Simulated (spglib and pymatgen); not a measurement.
## MgH₂Cl₂O in Pnma

Space group Pnma (No. 62); a = 8.9748 Å, b = 3.6952 Å, c = 11.5809 Å, α = β = γ = 90.00°

```tsv
atom	site	symmetry	x	y	z
Mg	4c	.m.	0.1824	0.2500	0.0175
H	4c	.m.	0.4404	0.2500	0.1415
H	4c	.m.	0.3048	0.2500	0.2313
Cl	4c	.m.	0.1905	0.2500	0.4077
Cl	4c	.m.	0.0345	0.7500	0.1216
O	4c	.m.	0.3314	0.2500	0.1489
```

Problem. Generate every atomic position in the conventional cell.

Solution. 24 atoms, in fractional coordinates:

```tsv
atom	x	y	z
Mg	0.1824	0.2500	0.0175
Mg	0.3176	0.7500	0.5175
Mg	0.6824	0.2500	0.4825
Mg	0.8176	0.7500	0.9825
H	0.0596	0.7500	0.6415
H	0.4404	0.2500	0.1415
H	0.5596	0.7500	0.8585
H	0.9404	0.2500	0.3585
H	0.1952	0.7500	0.7313
H	0.3048	0.2500	0.2313
H	0.6952	0.7500	0.7687
H	0.8048	0.2500	0.2687
Cl	0.1905	0.2500	0.4077
Cl	0.3095	0.7500	0.9077
Cl	0.6905	0.2500	0.0923
Cl	0.8095	0.7500	0.5923
Cl	0.0345	0.7500	0.1216
Cl	0.4655	0.2500	0.6216
Cl	0.5345	0.7500	0.3784
Cl	0.9655	0.2500	0.8784
O	0.1686	0.7500	0.6489
O	0.3314	0.2500	0.1489
O	0.6686	0.7500	0.8511
O	0.8314	0.2500	0.3511
```

Structure: Materials Project mp-24337, relaxed with DFT. By spglib and pymatgen, symprec 0.01 Å.
